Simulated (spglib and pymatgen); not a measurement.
Film: CaNi2, Fd-3m, origin choice 1 (No. 227), a = b = c = 7.1253 Å, α = β = γ = 90.00°.

Substrate: Pt, Fm-3m (No. 225), a = b = c = 3.9432 Å, α = β = γ = 90.00°; face (110).

Problem. How well do low-index faces of CaNi2 match Pt (110)? Give a small common cell within about 3 % in length and 1 % in angle.

Solution. One answer among several that fit: lattice matching after Zur and McGill, cells up to 250 Å², about 3 % in length and 1 % in angle, strain as put on the film; geometry alone, chemistry at the interface ignored.

```tsv
film face	film meshes	substrate meshes	area (Å²)	side 1 (Å)	side 2 (Å)	angle (°)	strain 1 (%)	strain 2 (%)
(001)	8	19	208.9	11.50	18.28	83.6	+2.0	+0.6
(110)	6	19	208.9	12.15	17.19	90.0	-1.5	-1.5
(111)	none	–	–	–	–	–	–	–
(211)	none	–	–	–	–	–	–	–
```

Pt: The structure is the DFT-relaxed one (GGA, GGA+U or r2SCAN) of Materials Project entry mp-126.

Structure: Materials Project mp-2295, relaxed with DFT. Worked out with spglib and pymatgen to 0.01 Å.
